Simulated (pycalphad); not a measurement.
Computed with pycalphad from the COST 507 light-alloy database (1999), at 1 atm. The data set is of 1999 and partly superseded. Phase fractions are per mole of atoms.

Task: Give the equilibrium state of Mg-73.4Cu (at.%) at 487 °C.

Result: LAVES_C15, fraction 0.796, with 67.7 Cu at.%; fcc, fraction 0.204, with 95.8 Cu at.%.

Task: Give the equilibrium state of Mg-73.4Cu (at.%) at 767 °C.

Result: 
```
T = 1040.00 K, P = 101325 Pa, N = 1 mol of atoms
G = -59058 J/mol, H = 21444 J/mol, S = 77.41 J/(mol K)  (SER reference)
chemical potentials (J/mol): Mg -80267, Cu -51372
phase             fraction      x(Mg)      x(Cu)
LIQUID              0.7669     0.2492     0.7508
LAVES_C15           0.2331     0.3214     0.6786
```

Database names, with the compositions (at.%) that they take in these runs: LAVES_C15: Cu 67-69 Mg 31-33.
